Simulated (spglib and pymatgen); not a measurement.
Space group P4/mmm (No. 123); a = 3.883 Å, b = 3.883 Å, c = 8.801 Å, α = 90.00°, β = 90.00°, γ = 90.00°

```tsv
atom	site	symmetry	x	y	z
Zr	1d	4/mmm	0.5000	0.5000	0.5000
Al	1c	4/mmm	0.5000	0.5000	0.0000
Al	1b	4/mmm	0.0000	0.0000	0.5000
Al	4i	2mm.	0.0000	0.5000	0.2440
Nb	1a	4/mmm	0.0000	0.0000	0.0000
```

### Question
List all atoms of the conventional cell.

### Answer
8 atoms, in fractional coordinates:

```tsv
atom	x	y	z
Zr	0.5000	0.5000	0.5000
Al	0.5000	0.5000	0.0000
Al	0.0000	0.0000	0.5000
Al	0.0000	0.5000	0.2440
Al	0.0000	0.5000	0.7560
Al	0.5000	0.0000	0.2440
Al	0.5000	0.0000	0.7560
Nb	0.0000	0.0000	0.0000
```

Coordinates from mp-1215216 of the Materials Project (computed, not measured). Analysis: spglib and pymatgen, 0.01 Å.
